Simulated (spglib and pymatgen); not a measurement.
# Y(SiIr)2 in P4/nmm

Space group P4/nmm, origin choice 1 (No. 129); a = b = 4.0954 Å, c = 9.7147 Å, α = β = γ = 90.00°

| atom | site | symmetry | x | y | z |
|---|---|---|---|---|---|
| Y | 2c | 4mm | 0.5000 | 0.0000 | 0.2536 |
| Si | 2b | -4m2 | 0.5000 | 0.5000 | 0.5000 |
| Si | 2c | 4mm | 0.0000 | 0.5000 | 0.1306 |
| Ir | 2c | 4mm | 0.0000 | 0.5000 | 0.3720 |
| Ir | 2a | -4m2 | 0.0000 | 0.0000 | 0.0000 |

The cell is strained by -2 % along [010]; perpendicular directions and fractional coordinates are kept.

Problem. Which space group has the crystal after this change?

Solution. Orthorhombic, point group mmm (order 8, from 16), Pearson symbol oP10. Geometry alone; nothing is said of energy. Sites in one of the equivalent settings:

Space group Pmmn, origin choice 1 (No. 59); a = 4.0135 Å, b = 4.0954 Å, c = 9.7147 Å, α = β = γ = 90.00°

| atom | site | symmetry | x | y | z |
|---|---|---|---|---|---|
| Y | 2b | mm2 | 0.5000 | 0.0000 | 0.2536 |
| Si | 2a | mm2 | 0.5000 | 0.5000 | 0.5000 |
| Si | 2b | mm2 | 0.0000 | 0.5000 | 0.1306 |
| Ir | 2b | mm2 | 0.0000 | 0.5000 | 0.3720 |
| Ir | 2a | mm2 | 0.0000 | 0.0000 | 0.0000 |

The structure is the DFT-relaxed one (GGA, GGA+U or r2SCAN) of Materials Project entry mp-3896. By spglib and pymatgen, symprec 0.01 Å.
